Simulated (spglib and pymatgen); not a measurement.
**Ca(CuP)2 in I4/mmm**

```cif
data_Ca2Cu4P4
_chemical_formula_sum 'Ca2 Cu4 P4'
_space_group_name_H-M_alt 'I4/mmm'
_space_group_IT_number 139
_space_group_name_Hall '-I 4 2'
_cell_length_a 4.00649
_cell_length_b 4.00649
_cell_length_c 9.67299
_cell_angle_alpha 90.000
_cell_angle_beta 90.000
_cell_angle_gamma 90.000
loop_
_atom_site_label
_atom_site_type_symbol
_atom_site_symmetry_multiplicity
_atom_site_Wyckoff_symbol
_atom_site_fract_x
_atom_site_fract_y
_atom_site_fract_z
_atom_site_occupancy
Ca1 Ca 2 a 0.00000 0.00000 0.00000 1
Cu1 Cu 4 d 0.00000 0.50000 0.25000 1
P1 P 4 e 0.00000 0.00000 0.38122 1
```

Q: Do the factor-group analysis of the Γ-point phonons.

A: Point group 4/mmm, 5 atoms in the primitive cell, 15 modes. Γ = A1g + B1g + 2Eg + 3A2u + 3Eu. Acoustic: A2u + Eu. IR active: 2A2u + 2Eu. Raman active: A1g + B1g + 2Eg. Silent: none. (Labels as in phonopy's character tables, standard setting.)

Coordinates from mp-7422 of the Materials Project (computed, not measured). (spglib and pymatgen; tolerance 0.01 Å.)
